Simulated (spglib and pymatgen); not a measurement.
## Ba3NaN in P6₃/mmc

Space group P6₃/mmc (No. 194); a = 8.5434 Å, b = 8.5434 Å, c = 6.9864 Å, α = 90.00°, β = 90.00°, γ = 120.00°

```json
[
 {"atom": "Na", "site": "2c", "symmetry": "-6m2", "x": "0.3333", "y": "0.6667", "z": "0.2500"},
 {"atom": "Ba", "site": "6h", "symmetry": "mm2", "x": "0.2866", "y": "0.1433", "z": "0.2500"},
 {"atom": "N", "site": "2a", "symmetry": "-3m.", "x": "0.0000", "y": "0.0000", "z": "0.0000"}
]
```

Q: What layers does a cut along (101) meet, and what is the surface unit cell?

A: Surface mesh 8.543 Å × 11.036 Å, angle 112.8°, area 86.94 Å². The stacking repeats (up to a lateral shift) every 5.080 Å. Layers (atoms within 0.1 Å grouped), per mesh:

```tsv
layer	height (Å)	atoms	gap to next (Å)
1	0.00	Na	0.24
2	0.24	Ba	0.19
3	0.42	N	0.19
4	0.61	Ba	0.24
5	0.85	Na	1.57
6	2.42	Ba2	0.54
7	2.96	N	0.54
8	3.51	Ba2	1.57
```

Coordinates from mp-8868 of the Materials Project (computed, not measured). By spglib and pymatgen, symprec 0.01 Å.
